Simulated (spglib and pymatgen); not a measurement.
```cif
data_In16Mg8S32
_chemical_formula_sum 'Mg8 In16 S32'
_space_group_name_H-M_alt 'Fd-3m :1'
_space_group_IT_number 227
_space_group_name_Hall 'F 4d 2 3 -1d'
_cell_length_a 10.80525
_cell_length_b 10.80525
_cell_length_c 10.80525
_cell_angle_alpha 90.000
_cell_angle_beta 90.000
_cell_angle_gamma 90.000
loop_
_atom_site_label
_atom_site_type_symbol
_atom_site_symmetry_multiplicity
_atom_site_Wyckoff_symbol
_atom_site_fract_x
_atom_site_fract_y
_atom_site_fract_z
_atom_site_occupancy
Mg1 Mg 8 a 0.00000 0.00000 0.00000 1
In1 In 16 d 0.62500 0.62500 0.62500 1
S1 S 32 e 0.38212 0.38212 0.38212 1
```

### Question
Which lines does a powder of this crystal give with Cu Kα radiation (λ = 1.54184 Å)?

### Answer
Simulated powder pattern, Cu Kα, λ = 1.54184 Å (kinematic, ideal powder, no thermal factors, no anomalous dispersion; the 30 strongest lines at most, above 1 %, up to 2θ = 90°):

| 2θ (°) | d (Å) | I/Imax (%) | hkl |
|---|---|---|---|
| 14.20 | 6.238 | 100 | (111) |
| 23.28 | 3.820 | 3.1 | (220) |
| 27.38 | 3.258 | 96 | (311) |
| 28.62 | 3.119 | 16 | (222) |
| 33.16 | 2.701 | 96 | (400) |
| 36.24 | 2.479 | 19 | (331) |
| 40.92 | 2.206 | 1.1 | (422) |
| 43.52 | 2.079 | 43 | (511)+(333) |
| 47.61 | 1.910 | 86 | (440) |
| 49.93 | 1.826 | 24 | (531) |
| 55.79 | 1.648 | 13 | (533) |
| 56.49 | 1.629 | 9.3 | (622) |
| 59.25 | 1.560 | 21 | (444) |
| 61.26 | 1.513 | 13 | (551)+(711) |
| 66.46 | 1.407 | 20 | (731)+(553) |
| 69.61 | 1.351 | 13 | (800) |
| 71.46 | 1.320 | 1.4 | (733) |
| 76.32 | 1.248 | 13 | (751)+(555) |
| 76.92 | 1.239 | 3.8 | (662) |
| 79.31 | 1.208 | 27 | (840) |
| 81.08 | 1.186 | 7.6 | (911)+(753) |
| 85.78 | 1.133 | 9.9 | (931) |
| 88.70 | 1.103 | 27 | (844) |

Coordinates from mp-20493 of the Materials Project (computed, not measured). By spglib and pymatgen, symprec 0.01 Å.
